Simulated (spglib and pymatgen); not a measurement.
Space group P6₃/mcm (No. 193); a = b = 8.610 Å, c = 5.832 Å, α = β = 90.00°, γ = 120.00°

| atom | site | symmetry | x | y | z |
|---|---|---|---|---|---|
| Zr | 4d | 3.2 | 0.3333 | 0.6667 | 0.0000 |
| Zr | 6g | m2m | 0.2630 | 0.2630 | 0.2500 |
| Cu | 2b | -3.m | 0.0000 | 0.0000 | 0.0000 |
| Sb | 6g | m2m | 0.6147 | 0.6147 | 0.2500 |

In the conventional cell, repeated periodically, the Zr atom at (0.2630, 0.2630, 0.2500) of the first cell is replaced by Sc; no atom relaxes.

Problem. Which space group has the crystal after this change?

Solution. Orthorhombic, point group mm2 (order 4, from 24), Pearson symbol oS36. (No energy is implied.) Sites in one of the equivalent settings:

Space group Amm2 (No. 38); a = 5.832 Å, b = 14.912 Å, c = 8.610 Å, α = β = γ = 90.00°

```json
[
 {"atom": "Zr", "site": "8f", "symmetry": "1", "x": "0.2500", "y": "0.3333", "z": "0.0000"},
 {"atom": "Zr", "site": "4d", "symmetry": "m..", "x": "0.0000", "y": "0.3685", "z": "0.3685"},
 {"atom": "Zr", "site": "4e", "symmetry": "m..", "x": "0.5000", "y": "0.1315", "z": "0.1315"},
 {"atom": "Zr", "site": "2b", "symmetry": "mm2", "x": "0.5000", "y": "0.5000", "z": "0.2370"},
 {"atom": "Sc", "site": "2a", "symmetry": "mm2", "x": "0.0000", "y": "0.0000", "z": "0.2630"},
 {"atom": "Cu", "site": "4c", "symmetry": ".m.", "x": "0.2500", "y": "0.0000", "z": "0.0000"},
 {"atom": "Sb", "site": "4d", "symmetry": "m..", "x": "0.0000", "y": "0.1926", "z": "0.1926"},
 {"atom": "Sb", "site": "4e", "symmetry": "m..", "x": "0.5000", "y": "0.3074", "z": "0.3074"},
 {"atom": "Sb", "site": "2b", "symmetry": "mm2", "x": "0.5000", "y": "0.5000", "z": "0.8853"},
 {"atom": "Sb", "site": "2a", "symmetry": "mm2", "x": "0.0000", "y": "0.0000", "z": "0.6147"}
]
```

The structure is the DFT-relaxed one (GGA, GGA+U or r2SCAN) of Materials Project entry mp-1188208. Analysis: spglib and pymatgen, 0.01 Å.
